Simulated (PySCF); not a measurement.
Gas-phase reaction: 3 C4H10 (n-butane) ⇌ 6 CH4 + C6H6

Computed with PySCF and rigid-rotor harmonic-oscillator thermochemistry at 1 bar. 'Table' is the NASA 1993 thermochemical table (part measured, part estimated). S°(298 K) at PBE0/def2-TZVP differs from the NASA 1993 table for C4H10 (n-butane) (-9 J/mol/K); whether the harmonic model or the table's entry is off was not settled. † marks an energy on the PBE0/def2-TZVP geometry and frequencies; other levels use their own. CCSD(T) freezes the core. All species are closed-shell singlets. CCSD(T) isn't extrapolated to the basis-set limit. The harmonic model lacks anharmonicity and excited electronic states, which grow with temperature; levels with a mode under 35 cm⁻¹ are left out. Internal rotation in C4H10 (n-butane) is treated as a harmonic vibration of one conformer, which makes the entropy rough.

log10 K (1 bar standard state):

```tsv
T (K)	table	BLYP/def2-TZVP†	CCSD(T)/def2-SVP†	M06-2X/def2-TZVP†	PBE0/def2-SVP†	PBE0/def2-TZVP
1000	22.7	30.3	22.6	23.5	21.4	23.4
1200	22.6	29.2	22.8	23.6	21.8	23.4
1800	22.4	27.1	22.8	23.3	22.1	23.2
2000	22.3	26.5	22.7	23.1	22.1	23.0
2500	22.2	25.5	22.4	22.8	21.9	22.7
```
Ten kJ in ΔG° is worth 0.52 decades in K at 1000 K and 0.21 at 2500 K.
